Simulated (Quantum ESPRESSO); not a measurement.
Input and output of a self-consistent single point for Rh (Fm-3m, 1 atom in the cell) (Quantum ESPRESSO)

Computed with PBE, SSSP 1.1.2 precision (PBE) pseudopotentials (plane waves; Quantum ESPRESSO 7.5).

Input:

```fortran
&control
 calculation = 'scf',
 prefix = 'scf',
 outdir = './tmp',
 pseudo_dir = './',
 tprnfor = .true.,
 tstress = .true.,
/
&system
 ibrav = 2,
 A = 3.719194000,
 nat = 1,
 ntyp = 1,
 ecutwfc = 75,
 occupations = 'smearing',
 smearing = 'gaussian',
 degauss = 0.0147,
/
&electrons
 conv_thr = 1.0e-11,
 mixing_beta = 0.3,
/
ATOMIC_SPECIES
Rh   102.9055  Rh_ONCV_PBE-1.0.oncvpsp.upf
ATOMIC_POSITIONS angstrom
Rh    0.000000000    0.000000000    0.000000000
K_POINTS automatic
12 12 12  0 0 0
```

Output, abridged:

```
     G-vector sticks info
     --------------------
     sticks:   dense  smooth     PW     G-vecs:    dense   smooth      PW
     Sum         511     511    163                 7631     7631    1411

     bravais-lattice index     =            2
     lattice parameter (alat)  =       7.0283  a.u.
     unit-cell volume          =      86.7927 (a.u.)^3
     number of atoms/cell      =            1
     number of atomic types    =            1
     number of electrons       =        17.00
     number of Kohn-Sham states=           13
     kinetic-energy cutoff     =      75.0000  Ry
     charge density cutoff     =     300.0000  Ry
     scf convergence threshold =      1.0E-11
     mixing beta               =       0.3000
     number of iterations used =            8  plain     mixing
     Exchange-correlation= PBE
                           (   1   4   3   4   0   0   0)

     crystal axes: (cart. coord. in units of alat)
               a(1) = (  -0.500000   0.000000   0.500000 )
               a(2) = (   0.000000   0.500000   0.500000 )
               a(3) = (  -0.500000   0.500000   0.000000 )

     reciprocal axes: (cart. coord. in units 2 pi/alat)
               b(1) = ( -1.000000 -1.000000  1.000000 )
               b(2) = (  1.000000  1.000000  1.000000 )
               b(3) = ( -1.000000  1.000000 -1.000000 )

     ./Rh_ONCV_PBE-1.0.oncvpsp.upf
     Pseudo is Norm-conserving, Zval = 17.0
     Using radial grid of 1442 points,  6 beta functions with:

     atomic species   valence    mass     pseudopotential
     Rh               17.00   102.90550     Rh( 1.00)

     48 Sym. Ops., with inversion, found

   Cartesian axes

     site n.     atom                  positions (alat units)
         1        Rh     tau(   1) = (   0.0000000   0.0000000   0.0000000  )

     number of k points=    72  Gaussian smearing, width (Ry)=  0.0147
                       cart. coord. in units 2pi/alat
        k(    1) = (   0.0000000   0.0000000   0.0000000), wk =   0.0011574
        k(    2) = (  -0.0833333   0.0833333  -0.0833333), wk =   0.0092593
        k(    3) = (  -0.1666667   0.1666667  -0.1666667), wk =   0.0092593
   [... 69 lines left out ...]

     Dense  grid:     7631 G-vectors     FFT dimensions: (  27,  27,  27)

     Initial potential from superposition of free atoms

     starting charge      16.9996, renormalised to      17.0000

     Self-consistent Calculation

     iteration #  1     ecut=    75.00 Ry     beta= 0.30
     Davidson diagonalization with overlap
     ethr =  1.00E-02,  avg # of iterations =  3.8

     Threshold (ethr) on eigenvalues was too large:
     Diagonalizing with lowered threshold

     Davidson diagonalization with overlap
     ethr =  2.76E-05,  avg # of iterations =  2.8

     total energy              =    -216.92146129 Ry
     estimated scf accuracy    <       0.00530015 Ry

     iteration #  2     ecut=    75.00 Ry     beta= 0.30
     Davidson diagonalization with overlap
     ethr =  3.12E-05,  avg # of iterations =  1.0

     total energy              =    -216.92141681 Ry
     estimated scf accuracy    <       0.00119032 Ry

     iteration #  3     ecut=    75.00 Ry     beta= 0.30
     Davidson diagonalization with overlap
     ethr =  7.00E-06,  avg # of iterations =  2.2

     total energy              =    -216.92156242 Ry
     estimated scf accuracy    <       0.00015862 Ry

   [... 4 blocks of this kind left out ...]

     iteration #  8     ecut=    75.00 Ry     beta= 0.30
     Davidson diagonalization with overlap
     ethr =  4.00E-12,  avg # of iterations =  1.0

     total energy              =    -216.92157058 Ry
     estimated scf accuracy    <          1.9E-11 Ry

     iteration #  9     ecut=    75.00 Ry     beta= 0.30
     Davidson diagonalization with overlap
     ethr =  1.15E-13,  avg # of iterations =  2.0

     End of self-consistent calculation

          k = 0.0000 0.0000 0.0000 (   941 PWs)   bands (ev):

   -53.8100 -21.1869 -21.1869 -21.1869  16.9133  21.8932  21.8932  21.8932
    24.2114  24.2114  41.7094  47.5421  47.5421

          k =-0.0833 0.0833-0.0833 (   944 PWs)   bands (ev):

   -53.8000 -21.2507 -21.1954 -21.1954  17.2077  21.7625  22.0099  22.0099
    24.1471  24.1471  42.1424  46.0628  47.9772

   [... 70 blocks of this kind left out ...]

     the Fermi energy is    25.3098 ev

!    total energy              =    -216.92157058 Ry
     estimated scf accuracy    <          1.7E-12 Ry
     smearing contrib. (-TS)   =      -0.00141189 Ry
     internal energy E=F+TS    =    -216.92015869 Ry

     The total energy is F=E-TS. E is the sum of the following terms:
     one-electron contribution =     -38.52693789 Ry
     hartree contribution      =      32.17998760 Ry
     xc contribution           =     -22.04496609 Ry
     ewald contribution        =    -188.52824232 Ry

     convergence has been achieved in   9 iterations

     Forces acting on atoms (cartesian axes, Ry/au):

     atom    1 type  1   force =     0.00000000    0.00000000    0.00000000

     Total force =     0.000000     Total SCF correction =     0.000000

          total   stress  (Ry/bohr**3)                   (kbar)     P=      285.31
   0.00193950   0.00000000   0.00000000          285.31        0.00        0.00
   0.00000000   0.00193950  -0.00000000            0.00      285.31       -0.00
   0.00000000  -0.00000000   0.00193950            0.00       -0.00      285.31

   JOB DONE.
```

The run converged in 9 iterations.

The starting cell comes from a database of computed structures (which also holds hypothetical and non-ambient phases and stackings), without a prior relaxation at this level. Its lattice was rescaled by a random factor within 2.5 % of one. Spin polarisation is off. With a pressure of about 29 GPa the cell is away from its equilibrium volume at this level.
